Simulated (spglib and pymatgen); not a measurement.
Simulated powder pattern, Cu Kα, λ = 1.54184 Å (kinematic, ideal powder, no thermal factors, no anomalous dispersion; the 14 strongest lines at most, above 1 %, up to 2θ = 90°):

```json
[
 {"2θ (°)": "9.45", "I/Imax (%)": "84"},
 {"2θ (°)": "18.11", "I/Imax (%)": "22"},
 {"2θ (°)": "18.73", "I/Imax (%)": "75"},
 {"2θ (°)": "23.09", "I/Imax (%)": "45"},
 {"2θ (°)": "26.34", "I/Imax (%)": "45"},
 {"2θ (°)": "31.64", "I/Imax (%)": "100"},
 {"2θ (°)": "33.09", "I/Imax (%)": "30"},
 {"2θ (°)": "34.08", "I/Imax (%)": "27"},
 {"2θ (°)": "38.36", "I/Imax (%)": "31"},
 {"2θ (°)": "43.18", "I/Imax (%)": "17"},
 {"2θ (°)": "50.64", "I/Imax (%)": "19"},
 {"2θ (°)": "56.35", "I/Imax (%)": "18"},
 {"2θ (°)": "59.20", "I/Imax (%)": "21"},
 {"2θ (°)": "60.86", "I/Imax (%)": "16"}
]
```

Q: To which candidate does the pattern belong?
(A) K5P2Au, P6₃/mmc (No. 194), a = b = 5.6560 Å, c = 18.7143 Å, α = β = 90.00°, γ = 120.00°
(B) K4CdP2, R-3m, hexagonal axes (No. 166), a = b = 5.6842 Å, c = 27.0956 Å, α = β = 90.00°, γ = 120.00°
(C) K4BeP2, R-3m, hexagonal axes (No. 166), a = b = 5.5756 Å, c = 25.1542 Å, α = β = 90.00°, γ = 120.00°
(D) PAuO4, C2/c (No. 15), a = 7.7580 Å, b = 5.6594 Å, c = 7.7596 Å, α = γ = 90.00°, β = 97.34°

A: A, K5P2Au, P6₃/mmc (No. 194), a = b = 5.6560 Å, c = 18.7143 Å, α = β = 90.00°, γ = 120.00°

Other candidates: K4BeP2, DFT-relaxed, Materials Project mp-9872; K4CdP2, DFT-relaxed, Materials Project mp-28302; PAuO4, DFT-relaxed, Materials Project mp-1095283.

Coordinates from mp-14624 of the Materials Project (computed, not measured). By spglib and pymatgen, symprec 0.01 Å.
